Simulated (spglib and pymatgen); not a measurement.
HfFe$_{2}$ in P6₃/mmc

Space group P6₃/mmc (No. 194); a = b = 4.9684 Å, c = 16.2231 Å, α = β = 90.00°, γ = 120.00°

```json
[
 {"atom": "Hf", "site": "4e", "symmetry": "3m.", "x": "0.0000", "y": "0.0000", "z": "0.0941"},
 {"atom": "Hf", "site": "4f", "symmetry": "3m.", "x": "0.6667", "y": "0.3333", "z": "0.1561"},
 {"atom": "Fe", "site": "4f", "symmetry": "3m.", "x": "0.3333", "y": "0.6667", "z": "0.1244"},
 {"atom": "Fe", "site": "6g", "symmetry": ".2/m.", "x": "0.5000", "y": "0.5000", "z": "0.5000"},
 {"atom": "Fe", "site": "6h", "symmetry": "mm2", "x": "0.1656", "y": "0.3311", "z": "0.2500"}
]
```

The cell is strained by -3 % along [010]; perpendicular directions and fractional coordinates are kept.

### Question
Give the symmetry of the changed crystal and its independent sites.

### Answer
Orthorhombic, point group mmm (order 8, from 24), Pearson symbol oS48. Geometry alone; nothing is said of energy. Sites in one of the equivalent settings:

Space group Cmcm (No. 63); a = 4.819 Å, b = 8.606 Å, c = 16.223 Å, α = β = γ = 90.00°

```csv
atom,site,symmetry,x,y,z
Hf,8f,m..,0.0000,0.0000,0.0941
Hf,8f,m..,0.0000,0.3333,0.1561
Fe,8f,m..,0.0000,0.6667,0.1244
Fe,8d,-1,0.2500,0.2500,0.0000
Fe,4b,2/m..,0.0000,0.5000,0.0000
Fe,8g,..m,0.2483,0.0828,0.2500
Fe,4c,m2m,0.0000,0.1656,0.7500
```

The structure is the DFT-relaxed one (GGA, GGA+U or r2SCAN) of Materials Project entry mp-1191401. Analysis: spglib and pymatgen, 0.01 Å.
